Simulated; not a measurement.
A self-consistent single point of NaF (I4mm, 2 atoms in the cell) with the unnamed code.

Level of theory: PBE (plane waves, PAW; the unnamed code).

The change in words: 1 x 1 x 1 supercell, one Na atom moved by 0.02 angstrom along z. Reference geometry:
```
NaF
1.0
    0.00000     2.32194     2.32194
    2.32194     0.00000     2.32194
    2.32194     2.32194     0.00000
Na F
1 1
Direct
  0.00000   0.00000   0.00000
  0.50000   0.50000   0.50000
```

Reference input (self-consistent single point, DFT, PBE, plane waves, default PAW files): basis.ecutwfc = 30.9 Ry; kpoints.mp_grid.grid = 9 9 9; hamiltonian.xc = pbe; hamiltonian.pseudopotentials = {kind: paw} (the program's default PAW files); scf.occupations.method = fermi_dirac; scf.occupations.width = 0.0007 Ry. This run's input differs from it in these lines:

```diff
@@ -7,3 +7,3 @@
   atoms:
-    - { symbol: Na, position_ang: [0.00000000, 0.00000000, 0.00000000] }
+    - { symbol: Na, position_ang: [0.00000000, 0.00000000, 0.02000123] }
     - { symbol: F, position_ang: [2.32194500, 2.32194500, 2.32194500] }
```

Output (repeated stretches shortened):

```
SCF iter   1: F=—  HF=-2297.426082 eV  |F-HF|=—  |Δ(HF+E_count)|=         —  Δρ=7.70e-4  dr2=9.88e-5  ethr=1.77e-3  ⟨swp⟩=6.0  Hψ=5149  notcnv=0
all-band conjugate gradients solve this SCF's bands
preconditioner: auto → none
SCF iter   2: F=—  HF=-2297.425756 eV  |F-HF|=—  |Δ(HF+E_count)|=   3.25e-4  Δρ=1.06e-3  dr2=1.61e-4  ethr=6.17e-7  ⟨swp⟩=2.2  Hψ=2443  notcnv=0
SCF iter   3: F=—  HF=-2297.425726 eV  |F-HF|=—  |Δ(HF+E_count)|=   3.08e-5  Δρ=3.52e-4  dr2=1.51e-5  ethr=6.17e-7  ⟨swp⟩=2.0  Hψ=1160  notcnv=0
SCF iter   4: F=—  HF=-2297.425740 eV  |F-HF|=—  |Δ(HF+E_count)|=   1.45e-5  Δρ=3.75e-5  dr2=1.19e-7  ethr=9.43e-8  ⟨swp⟩=2.2  Hψ=1190  notcnv=0
SCF iter   5: F=—  HF=-2297.425741 eV  |F-HF|=—  |Δ(HF+E_count)|=   1.17e-6  Δρ=4.40e-5  dr2=3.35e-7  ethr=7.45e-10  ⟨swp⟩=2.0  Hψ=1460  notcnv=0
SCF iter   6: F=-2297.425741 eV  HF=-2297.425741 eV  |F-HF|=4.15e-8  |Δ(HF+E_count)|=   8.72e-8  Δρ=1.62e-5  dr2=4.61e-8  ethr=6.25e-10  ⟨swp⟩=2.0  Hψ=2912  notcnv=0
SCF 1 converged in 6 iterations: F = -2297.425741 eV  dr2 = 4.61e-8
Free energy (F): -2297.425741 eV
Internal energy: -2297.425741 eV  (E = F + TS)
E sigma→0 (E₀):  -2297.425741 eV
Fermi energy:    4.119084 eV
--- Forces (eV/Å), atoms counted from 1 ---
  atom   1  Na    -0.00000000     0.00000000    -0.04583593
  atom   2  F      0.00000000     0.00000000     0.04584082
--- Stress (GPa, compression-positive) ---
        1.786914       0.000000       0.000000
        0.000000       1.786914       0.000000
        0.000000       0.000000       1.831404
  P = ⅓ Tr σ = 1.8017 GPa (18.017 kbar)
  The stress holds the Pulay correction. Without it, at fixed plane waves, as pw.x and ABINIT print it: P = 1.3515 GPa
```

The run converged in 6 iterations. Against the reference run the free energy hardly moves (within 1 meV/atom), the pressure hardly changes (1.79 to 1.80 GPa), the largest force goes from 0.000 to 0.046 eV/Å and the gap on the mesh stays at 6.281 eV.

The starting cell has typed, rounded lattice constants, without a prior relaxation at this level. Its lattice was rescaled by up to half a per cent. For this run, on top of that: 1 x 1 x 1 supercell, one Na atom moved by 0.02 angstrom along z. The unnamed code's pressure includes its estimate of the finite-basis (Pulay) stress.

Keys are those of the unnamed code.
